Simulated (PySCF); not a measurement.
Gas-phase reaction: GaNH2 + 2 H2 ⇌ GaH3 + NH3

Energies from PySCF, thermal terms from the rigid-rotor harmonic-oscillator model, ideal gas at 1 bar. † marks an energy on the PBE0/def2-TZVP geometry and frequencies; other levels use their own. MP2 and CCSD(T) freeze the core. 6-31G* has spherical d functions here. All species are closed-shell singlets. Ga: all electrons, no relativistic terms. GaNH2, GaH3: computed as isolated molecules; such fragments, hydroxides, amides, oligomers or adducts are transient or little studied in the gas. MP2 isn't extrapolated to the basis-set limit; its ΔH°(298 K) is -16.9 kJ in def2-SVP and -8.5 kJ in def2-TZVPP. CCSD(T) isn't extrapolated to the basis-set limit; its ΔH°(298 K) is -12.8 kJ in def2-SVP and -10.3 kJ in def2-TZVPP. The harmonic model lacks anharmonicity and excited electronic states, which grow with temperature; levels with a mode under 35 cm⁻¹ are left out.

ΔH° and ΔS° at 298 K: CCSD(T)/def2-TZVPP† -10 kJ, -101 J/K; HF/6-31G* -37 kJ, -100 J/K; HF/def2-TZVP† -27 kJ, -101 J/K; MP2/def2-SVP† -17 kJ, -101 J/K; MP2/def2-TZVPP† -8 kJ, -101 J/K.

Problem. With the heat capacities included, give log10 K (1 bar) at 600, 1200, 1400, 1800, 2500 K from CCSD(T)/def2-TZVPP†, HF/6-31G*, HF/def2-TZVP†, MP2/def2-SVP†, MP2/def2-TZVPP†.

Solution. 
```tsv
T (K)	CCSD(T)/def2-TZVPP†	HF/6-31G*	HF/def2-TZVP†	MP2/def2-SVP†	MP2/def2-TZVPP†
600	-4.7	-2.3	-3.2	-4.1	-4.8
1200	-5.5	-4.3	-4.8	-5.2	-5.6
1400	-5.6	-4.6	-5.0	-5.4	-5.7
1800	-5.8	-5.0	-5.3	-5.6	-5.8
2500	-5.9	-5.3	-5.6	-5.8	-5.9
```
